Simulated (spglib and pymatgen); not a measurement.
## BaPrFeCuO₅ in P4mm

Space group P4mm (No. 99); a = b = 3.9602 Å, c = 7.9872 Å, α = β = γ = 90.00°

```tsv
atom	site	symmetry	x	y	z
Ba	1b	4mm	0.5000	0.5000	0.7647
Pr	1b	4mm	0.5000	0.5000	0.2353
Fe	1a	4mm	0.0000	0.0000	0.4861
Cu	1a	4mm	0.0000	0.0000	0.0135
O	2c	2mm.	0.0000	0.5000	0.0379
O	2c	2mm.	0.0000	0.5000	0.4219
O	1a	4mm	0.0000	0.0000	0.7186
```

Expand the sites to the full conventional cell.

9 atoms, in fractional coordinates:

```csv
atom,x,y,z
Ba,0.5000,0.5000,0.7647
Pr,0.5000,0.5000,0.2353
Fe,0.0000,0.0000,0.4861
Cu,0.0000,0.0000,0.0135
O,0.0000,0.5000,0.0379
O,0.5000,0.0000,0.0379
O,0.0000,0.5000,0.4219
O,0.5000,0.0000,0.4219
O,0.0000,0.0000,0.7186
```

Coordinates from mp-1206136 of the Materials Project (computed, not measured). Analysis: spglib and pymatgen, 0.01 Å.
